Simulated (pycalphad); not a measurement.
Effect of Cr content in Cu-Cr

All values are pycalphad results on the COST 507 light-alloy database (1999) (1 atm), not direct measurements. These are 1990s assessments: newer ones move some temperatures and phases. Amounts are mole fractions of atoms.

| alloy | liquidus (°C) | first solid | solidus (°C) | phases at 777 °C |
|---|---|---|---|---|
| Cu-0.06547Cr (wt.%) | 1084 | FCC_A1 | 1084 | FCC_A1 1.00, BCC_A2 under 0.01 |
| Cu-0.1391Cr (wt.%) | 1084 | FCC_A1 | 1083 | FCC_A1 1.00, BCC_A2 under 0.01 |
| Cu-0.2047Cr (wt.%) | 1083 | FCC_A1 | 1082 | FCC_A1 1.00, BCC_A2 under 0.01 |
| Cu-0.2784Cr (wt.%) | 1083 | FCC_A1 | 1081 | FCC_A1 1.00, BCC_A2 under 0.01 |
| Cu-0.4177Cr (wt.%) | 1082 | FCC_A1 | 1079 | FCC_A1 1.00, BCC_A2 under 0.01 |

FCC_A1 is fcc; BCC_A2 is bcc.
